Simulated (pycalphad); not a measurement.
## Effect of Ti content in W-Ti

CALPHAD calculation (pycalphad, COST 507 light-alloy database (1999)), 1 atm. The database dates from 1999; later assessments differ in places, in temperatures and in the compounds included. Phase fractions are per mole of atoms.

| alloy | liquidus (°C) | first solid | solidus (°C) | phases at 1252 °C |
|---|---|---|---|---|
| W-47Ti (at.%) | 2904 | bcc | 2059 | bcc 1.00 |
| W-70.5Ti (at.%) | 2595 | bcc | 1951 | bcc 1.00 |
| W-94Ti (at.%) | 1908 | bcc | 1748 | bcc 1.00 |
